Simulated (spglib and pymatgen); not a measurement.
# MnAlGe in P4/nmm

Space group P4/nmm, origin choice 1 (No. 129); a = b = 3.8582 Å, c = 5.9852 Å, α = β = γ = 90.00°

```tsv
atom	site	symmetry	x	y	z
Mn	2a	-4m2	0.0000	0.0000	0.0000
Al	2c	4mm	0.5000	0.0000	0.2993
Ge	2c	4mm	0.0000	0.5000	0.2826
```

Problem. Expand the sites to the full conventional cell.

Solution. 6 atoms, in fractional coordinates:

```tsv
atom	x	y	z
Mn	0.0000	0.0000	0.0000
Mn	0.5000	0.5000	0.0000
Al	0.0000	0.5000	0.7007
Al	0.5000	0.0000	0.2993
Ge	0.0000	0.5000	0.2826
Ge	0.5000	0.0000	0.7174
```

Coordinates from mp-20757 of the Materials Project (computed, not measured). Worked out with spglib and pymatgen to 0.01 Å.
